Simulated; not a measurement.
Energy per area of a face: (10-10) film, 5 layers, bare

Computed with PBE (plane waves to 420 eV, PAW).

Against the bulk crystal on the same in-plane k-mesh (and the ending's molecule); atoms relaxed in the symmetry of the start, in-plane lattice held, smallest surface cell. Spin was allowed only where a name says so.

Scalar-relativistic, no spin-orbit coupling.

| material | energy per area (J/m²) |
|---|---|
| ZnO (wurtzite) | 0.84 |
| ZnS (wurtzite, the less common polytype) | ___ |
| BN (wurtzite, the less common polytype) | 1.94 |
| SiC (wurtzite, 2H) | ___ |
| AlN (wurtzite) | 2.13 |
| GaN (wurtzite) | 1.56 |

**Question.** Some entries are withheld; supply them.

**Answer.** 
- ZnS (wurtzite, the less common polytype), energy per area (J/m²): 0.38
- SiC (wurtzite, 2H), energy per area (J/m²): 2.34
